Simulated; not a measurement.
A self-consistent single point of ScMo2 (P1, 3 atoms in the cell) with the unnamed code.

Level of theory: PBE (plane waves, PAW; the unnamed code).

```yaml
crystal:
  lattice:
    - [-1.79171, 1.79171, 4.38528]
    - [1.79171, -1.79171, 4.38528]
    - [1.79171, 1.79171, -4.38528]
  atoms:
    - { symbol: Sc, position: [0.01706, 0.99896, 0.01987] }
    - { symbol: Mo, position: [0.31373, 0.33305, 0.97979] }
    - { symbol: Mo, position: [0.66922, 0.66799, 0.00034] }
```

Reference input (self-consistent single point, DFT, PBE, plane waves, default PAW files): basis.ecutwfc = 420 eV; kpoints.mp_grid.grid = 8 8 10; hamiltonian.xc = pbe; hamiltonian.pseudopotentials = {kind: paw} (the program's default PAW files); scf.occupations.method = fermi_dirac; scf.occupations.width = 0.136 eV. This run's input differs from it in these lines:

Input for the unnamed code:
```diff
@@ -11,3 +11,3 @@
 basis:
-  ecutwfc: 420.0
+  ecutwfc: 250.0
 kpoints:
```

The program printed (abridged):

```
SCF iter   1: F=—  HF=-12045.530028 eV  |F-HF|=—  |Δ(HF+E_count)|=         —  Δρ=1.64e-2  dr2=5.44e-2  ethr=1.77e-3  ⟨swp⟩=3.6  Hψ=26771  notcnv=0
all-band conjugate gradients solve this SCF's bands
preconditioner: auto → Kerker (q_TF=auto, 2.566 Å⁻¹)
SCF iter   2: F=—  HF=-12045.516934 eV  |F-HF|=—  |Δ(HF+E_count)|=   1.31e-2  Δρ=8.15e-3  dr2=1.18e-2  ethr=1.40e-4  ⟨swp⟩=2.0  Hψ=17152  notcnv=0
SCF iter   3: F=—  HF=-12045.515143 eV  |F-HF|=—  |Δ(HF+E_count)|=   1.79e-3  Δρ=1.11e-3  dr2=3.82e-4  ethr=3.01e-5  ⟨swp⟩=2.0  Hψ=14530  notcnv=0
SCF iter   4: F=—  HF=-12045.515136 eV  |F-HF|=—  |Δ(HF+E_count)|=   7.57e-6  Δρ=1.11e-4  dr2=6.92e-6  ethr=9.79e-7  ⟨swp⟩=2.0  Hψ=10740  notcnv=0
SCF iter   5: F=—  HF=-12045.515114 eV  |F-HF|=—  |Δ(HF+E_count)|=   2.17e-5  Δρ=2.43e-5  dr2=2.95e-7  ethr=1.77e-8  ⟨swp⟩=2.0  Hψ=10407  notcnv=0
SCF iter   6: F=-12045.515114 eV  HF=-12045.515114 eV  |F-HF|=1.31e-9  |Δ(HF+E_count)|=   1.38e-8  Δρ=4.93e-6  dr2=1.21e-8  ethr=2.56e-10  ⟨swp⟩=3.2  Hψ=22754  notcnv=0
SCF 1 converged in 6 iterations: F = -12045.515114 eV  dr2 = 1.21e-8
Free energy (F): -12045.515114 eV
Internal energy: -12045.274655 eV  (E = F + TS)
E sigma→0 (E₀):  -12045.394885 eV
Entropy (-TS):   -0.240459 eV (-80.153 meV/atom)
Fermi energy:    15.286980 eV
--- Forces (eV/Å), atoms counted from 1 ---
  atom   1  Sc    -0.03017830    -0.66666694     0.28708047
  atom   2  Mo     0.01264408     0.54969909    -1.12859580
  atom   3  Mo     0.01753404     0.11696747     0.84152477
--- Stress (GPa, compression-positive) ---
      -13.248195      -0.008926       0.004622
       -0.008926     -13.721429      -1.328964
        0.004622      -1.328965      -3.561698
  P = ⅓ Tr σ = -10.1771 GPa (-101.771 kbar)
  The stress holds the Pulay correction. Without it, at fixed plane waves, as pw.x and ABINIT print it: P = -35.8063 GPa
```

The run converged in 6 iterations. Against the reference run the free energy goes up by 433 meV/atom, the pressure goes from -9.51 to -10.18 GPa and the largest force goes from 1.221 to 1.255 eV/Å.

The starting cell was generated: these elements placed on a structure prototype, without a prior relaxation; it need not be a known phase or ordering of this composition. Its atoms were displaced at random. Spin polarisation is off. Forces in this geometry exceed 1 eV/Å. The unnamed code's pressure includes its estimate of the finite-basis (Pulay) stress. Without the estimate this run gives -35.81 GPa. The cutoff lies below the one recommended for these files.
